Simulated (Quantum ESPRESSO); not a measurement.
**BeF₂: field gradients at the nuclei**

```
BeF2
1.0
   -4.14311     4.14311     4.14311
    4.14311    -4.14311     4.14311
    4.14311     4.14311    -4.14311
Be F
6 12
Direct
  0.25000   0.50000   0.75000
  0.50000   0.25000   0.75000
  0.75000   0.50000   0.25000
  0.50000   0.75000   0.25000
  0.75000   0.25000   0.50000
  0.25000   0.75000   0.50000
  0.28570   0.69770   0.69770
  0.30230   0.00000   0.58800
  0.00000   0.58800   0.30230
  0.41200   0.71430   0.41200
  0.71430   0.41200   0.41200
  0.69770   0.28570   0.69770
  0.00000   0.30230   0.58800
  0.58800   0.00000   0.30230
  0.58800   0.30230   0.00000
  0.41200   0.41200   0.71430
  0.69770   0.69770   0.28570
  0.30230   0.58800   0.00000
```
The cell comes from the Materials Project (a computed structure). It is BeF2 in I-43m; whether this form has been observed was not checked. Stability against distortions was not tested.

Convention: |Vzz| is the largest principal value, η_Q = (Vxx − Vyy)/Vzz, |C_Q| = |eQVzz/h|. Cores are frozen. Against all-electron runs on small test molecules, this scheme's |Vzz| missed by −6 to +4 % (−29 % in KF) on F.

Quadrupole moments taken as inputs (sizes, barn, from the tables of PySCF and pymatgen): ⁹Be 0.0529.

What do the calculations give at each independent site (field gradients by PBE PAW (JTH datasets; density from pw.x of a modified build of Quantum ESPRESSO, gradients reconstructed from it by a script), 22.5 Ha, k-mesh 4×4×4 through Γ)?


| site | site symmetry | Vzz (a.u.) | η_Q | ∣C_Q∣ (MHz) |
|---|---|---|---|---|
| Be (atoms 1, 2, 3, 4, 5, 6) | -4 | under 0.02 | – | under 0.25 (⁹Be) |
| F (atoms 7, 8, 9, 10, 11, 12, …) | m | 1.074 | 0.20 | – |
